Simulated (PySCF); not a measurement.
**Computed properties of MgFI, SMILES [I][Mg][F]**

MgFI, SMILES [I][Mg][F]. Geometry: PBE0-D3(BJ)/def2-TZVP. The def2 effective core potentials stand for the cores of I; spin–orbit coupling is left out. One conformer was computed; it need not be the lowest. All values are computed for the isolated molecule unless a solvent is named; none is compared with measurement here.

**Structure.** The optimised structure has C∞v symmetry. All 4 harmonic modes at PBE0-D3(BJ)/def2-TZVP (PySCF) are real, so it is a minimum. With heavy atoms numbered as in [Mg:1]([F:2])[I:3], the shortest bond between them is Mg1–F2 at 1.746 Å and the longest Mg1–I3 at 2.524 Å.

**Vibrations.** The strongest infrared lines (harmonic, unscaled, degenerate partners summed) lie at 767 cm⁻¹ (151 km/mol, Mg 53 %, F 47 %), 121 cm⁻¹ (129 km/mol, Mg 68 %, F 30 %), 267 cm⁻¹ (6 km/mol, F 42 %, Mg 33 %, I 25 %). The softest mode is at 121 cm⁻¹ and the zero-point energy is 1.8 kcal/mol.

**Electronic structure.** B3LYP/def2-TZVPD (PySCF) places the frontier levels at -7.63 and -2.16 eV, a gap of 5.47 eV, and gives a dipole moment of 0.62 D and a mean polarisability of 58.3 bohr³.

**Excitations.** TDDFT-M06-2X/def2-SVPD (PySCF) has S1 at 4.93 eV (251 nm, f = 0.090, bright); the most intense of the 10 singlets computed lies at 7.22 eV (f = 0.64). Strengths of degenerate partners are summed. T1 (TDA) is at 4.72 eV. No vertical singlet excitation falls in the visible range (under 3.1 eV).
